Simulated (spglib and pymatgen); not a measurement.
Simulated powder pattern, Co Kα, λ = 1.79026 Å (kinematic, ideal powder, no thermal factors, no anomalous dispersion; the 14 strongest lines at most, above 1 %, up to 2θ = 90°):

```tsv
2θ (°)	I/Imax (%)
35.41	100
41.12	74
59.55	49
71.23	44
74.92	17
89.23	8.5
```

Q: To which candidate does the pattern belong?
A) PmN, Fm-3m (No. 225), a = b = c = 5.0981 Å, α = β = γ = 90.00°
B) PmMg, Pm-3m (No. 221), a = b = c = 3.8693 Å, α = β = γ = 90.00°
C) TaN, P-6m2 (No. 187), a = b = 2.9399 Å, c = 2.8902 Å, α = β = 90.00°, γ = 120.00°
D) PmAs3, Pm-3m (No. 221), a = b = c = 4.4058 Å, α = β = γ = 90.00°

A: A, PmN, Fm-3m (No. 225), a = b = c = 5.0981 Å, α = β = γ = 90.00°

Other candidates: PmMg, DFT-relaxed, Materials Project mp-569593; PmAs3, DFT-relaxed, Materials Project mp-1186534; TaN, DFT-relaxed, Materials Project mp-1459.

The structure is the DFT-relaxed one (GGA, GGA+U or r2SCAN) of Materials Project entry mp-1018160. (spglib and pymatgen; tolerance 0.01 Å.)
